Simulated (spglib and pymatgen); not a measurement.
```xyz
7
Lattice="-1.9580 1.9580 6.3202 1.9580 -1.9580 6.3202 1.9580 1.9580 -6.3202" Properties=species:S:1:pos:R:3 pbc="T T T"
Sr     0.0000     0.0000     8.1639
Sr     0.0000     0.0000     4.4765
Ir     0.0000     0.0000     0.0000
O      1.9580     0.0000     0.0000
O      0.0000     1.9580     0.0000
O      0.0000     0.0000    10.5851
O      0.0000     0.0000     2.0552
```

### Question
What is the symmetry of this crystal? Give space group, standard cell and sites.

### Answer
Tetragonal, point group 4/mmm, Pearson symbol tI14; the primitive cell holds 7 atoms. Sites, in one of the equivalent choices of origin:

Space group I4/mmm (No. 139); a = b = 3.9160 Å, c = 12.6403 Å, α = β = γ = 90.00°

```
atom  site  symmetry       x       y       z
----  ----  --------  ------  ------  ------
Sr      4e       4mm  0.0000  0.0000  0.3541
Ir      2a     4/mmm  0.0000  0.0000  0.0000
O       4c      mmm.  0.0000  0.5000  0.0000
O       4e       4mm  0.0000  0.0000  0.1626
```

Structure: Materials Project mp-10254, relaxed with DFT. By spglib and pymatgen, symprec 0.01 Å.
